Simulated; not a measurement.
# Input and output of a self-consistent single point for the (001) slab of Pb (cut from a parent of space group no. 194; 4 atoms in the cell) (unnamed code)

Method of the run: PBE, PAW files (plane waves; the unnamed code).

Input as run:

Input for a build of the unnamed code from before 0.2:
```yaml
crystal:
  lattice:
    - [3.524370, 0.000000, 0.000000]
    - [-1.762185, 3.052194, 0.000000]
    - [0.000000, 0.000000, 22.621500]
  atoms:
    - { symbol: Pb, position: [0.000000, 0.000000, 0.690560] }
    - { symbol: Pb, position: [0.000000, 0.000000, 0.436483] }
    - { symbol: Pb, position: [0.333333, 0.666667, 0.309440] }
    - { symbol: Pb, position: [0.666667, 0.333333, 0.563521] }
kpoints:
  mp_grid: { grid: [11, 11, 1] }
hamiltonian:
  xc: pbe
  pseudopotentials: { paw: { folder: ./paw }, kind: paw }
scf:
  occupations: { method: fermi_dirac, width: 0.136 }
output:
  forces: true
  eigenvalues: true
  stress: true
```

Output, abridged:

```
WARN the atoms were moved onto the symmetric positions of the space group found under crystal.symmetry.tolerance 1.0e-5 (fractional …
WARN basis.ecutwfc = 420 eV, the default
WARN dft: RAYON_NUM_THREADS=1 ignored (pool sized by the plan → 1); use --threads N
scf.n_bands auto-derived: 35 (N_el = 56.0; filled up to band 28; 34 by the electrons, moments and atoms)
Pseudopotentials: kind: paw
Pseudopotential: Pb, paw, valence charge 14
Crystal: 4 atoms, lattice volume = 243.341 Å³
Basis set: ecut = 420 eV, 4713 PW (Γ), exchange–correlation on 48×48×320 points (8 copies of the dense FFT grid, shifted against one another)
Bands: 35, of which v1, the nominal top of the filled ones, is band 28 counted from 1 (27 counted from 0)
Symmetry: 6 space group operations
Space group: P3m1 (ITA 156), of the structure as read, at distance tolerance 6.2e-5 Å
k-points: 16 of 121 (time reversal used)
Initial density: superposition of atomic densities (neutral atoms: chi_scale 0, normalization atom)
Initial wavefunctions: pseudopotential atomic-orbital guess
Eigensolver: davidson
Functional: x = pbe(κ = 0.804, μ = 0.2195149727645171), c = pbe(β = 0.06672455060314922)
iter 1 solved again at ethr=1.18e-3 eV; its pass at ethr=3.10e-3 eV (dr2=6.62e-1 eV) is discarded
SCF iter   1: F=—  HF=-47635.121850 eV  |F-HF|=—  |Δ(HF+E_count)|=         —  Δρ=6.38e-3  dr2=7.02e-1  ethr=1.18e-3  ⟨swp⟩=1.0  Hψ=3486  notcnv=0
all-band conjugate gradients solve this SCF's bands
preconditioner: auto → LDOS
SCF iter   2: F=—  HF=-47635.027419 eV  |F-HF|=—  |Δ(HF+E_count)|=   9.44e-2  Δρ=4.49e-3  dr2=1.74e-1  ethr=1.18e-3  ⟨swp⟩=4.1  Hψ=1252  notcnv=0  defer=1
SCF iter   3: F=—  HF=-47635.014192 eV  |F-HF|=—  |Δ(HF+E_count)|=   1.32e-2  Δρ=1.37e-3  dr2=1.47e-2  ethr=3.11e-4  ⟨swp⟩=2.6  Hψ=1123  notcnv=0  defer=3
SCF iter   4: F=—  HF=-47635.012132 eV  |F-HF|=—  |Δ(HF+E_count)|=   2.06e-3  Δρ=4.09e-4  dr2=5.72e-4  ethr=2.62e-5  ⟨swp⟩=2.3  Hψ=1086  notcnv=0  defer=3
SCF iter   5: F=—  HF=-47635.012042 eV  |F-HF|=—  |Δ(HF+E_count)|=   9.00e-5  Δρ=1.04e-4  dr2=2.44e-5  ethr=1.02e-6  ⟨swp⟩=2.0  Hψ=1004  notcnv=0  defer=3
SCF iter   6: F=—  HF=-47635.012055 eV  |F-HF|=—  |Δ(HF+E_count)|=   1.28e-5  Δρ=2.31e-5  dr2=1.44e-6  ethr=4.36e-8  ⟨swp⟩=2.0  Hψ=1029  notcnv=0  defer=3
SCF iter   7: F=—  HF=-47635.012056 eV  |F-HF|=—  |Δ(HF+E_count)|=   9.62e-7  Δρ=7.08e-6  dr2=1.60e-7  ethr=2.57e-9  ⟨swp⟩=2.9  Hψ=1123  notcnv=0  defer=1
SCF iter   8: F=-47635.012056 eV  HF=-47635.012056 eV  |F-HF|=1.12e-9  |Δ(HF+E_count)|=   1.03e-7  Δρ=1.91e-6  dr2=1.38e-8  ethr=1.79e-10  ⟨swp⟩=8.3  Hψ=2738  notcnv=0
SCF 1 converged in 8 iterations: F = -47635.012056 eV  dr2 = 1.38e-8
SCF converged after 8 iterations
Free energy (F): -47635.012056 eV
Harris-Foulkes:  -47635.012056 eV  (|F-HF|=1.12e-9)
Internal energy: -47634.889507 eV  (E = F + TS)
E sigma→0 (E₀):  -47634.950782 eV
Entropy (-TS):   -0.122549 eV (-30.637 meV/atom)
Fermi energy:    3.730196 eV
--- Per-component energies (eV) ---
  E_band       = -550.550884
  E_kinetic    = 1170.272636
  E_local      = -29183.466787  (includes V_loc(G=0)·N_el)
  E_nonlocal   = 1220.559187
  E_hartree    = 13935.130974
  E_xc         = -821.668927
  E_vxc        = -549.811380  (∫ρ·V_xc dr)
  E_paw        = -41572.491903  (= ΣΔE_a)
  E_vpaw       = -1078.360961  (= ΣTr[D̂ρ^β])
  E_aug_tail   = -0.000030  (compensation charges beyond the density's cutoff)
  E_ewald      = 7616.775343
  E_smearing   = -0.122549  (= −TS)
  E_closure    = 0.000000  (closes the sum)
  Σ components = -47635.012056   (vs F -47635.012056, Δ=0.00e0)
--- Forces (eV/Å), atoms counted from 1 ---
  atom   1  Pb     0.00000000     0.00000000    -0.05719517
  atom   2  Pb     0.00000000    -0.00000000    -0.31879637
  atom   3  Pb    -0.00000000     0.00000000     0.17225105
  atom   4  Pb     0.00000000    -0.00000000     0.20374137
  max |Σ_I F_I| component: 8.72e-7 eV/Å
--- Stress (GPa, compression-positive) ---
       -0.100778       0.000000      -0.000000
        0.000000      -0.100778       0.000000
        0.000000       0.000000      -0.156910
  P = ⅓ Tr σ = -0.1195 GPa (-1.195 kbar)
  The stress holds the Pulay correction. Without it, at fixed plane waves, as pw.x and ABINIT print it: P = -0.1349 GPa
--- Band table (eV; the first three rows and the last of 16) ---
  k-point 0: bands = ["-13.3777", "-13.3687", "-13.3626", "-13.3562", "-13.3562", "-13.3372", "-13.3261", "-13.3261", "-13.3171", "-13.3171", "-13.3031", "-13.3031", "-13.2298", "-13.2298", "-13.2030", "-13.2030", "-13.1572", "-13.1572", "-13.1095", [...]
  k-point 1: bands = ["-13.3783", "-13.3645", "-13.3584", "-13.3512", "-13.3390", "-13.3353", "-13.3235", "-13.3134", "-13.3131", "-13.2997", "-13.2994", "-13.2862", "-13.2378", "-13.2322", "-13.2082", "-13.2043", "-13.1646", "-13.1572", "-13.1208", [...]
  k-point 2: bands = ["-13.4010", "-13.3773", "-13.3531", "-13.3391", "-13.3222", "-13.3163", "-13.3036", "-13.2958", "-13.2904", "-13.2767", "-13.2526", "-13.2526", "-13.2462", "-13.2216", "-13.2120", "-13.2018", "-13.1777", "-13.1569", "-13.1463", [...]
  k-point 15: bands = ["-13.3947", "-13.3733", "-13.3583", "-13.3268", "-13.3140", "-13.3014", "-13.2837", "-13.2567", "-13.2410", "-13.2383", "-13.2236", "-13.2083", "-13.1964", "-13.1808", "-13.1672", "-13.1587", "-13.1514", "-13.1248", [...]
```

The run converged in 8 iterations.

The starting cell comes from a database of computed structures (which also holds hypothetical and non-ambient phases and stackings), without a prior relaxation at this level. The slab is cut from that crystal, and its faces are unrelaxed. Spin-orbit coupling is off. The two faces of this cut differ, and no dipole correction was used.
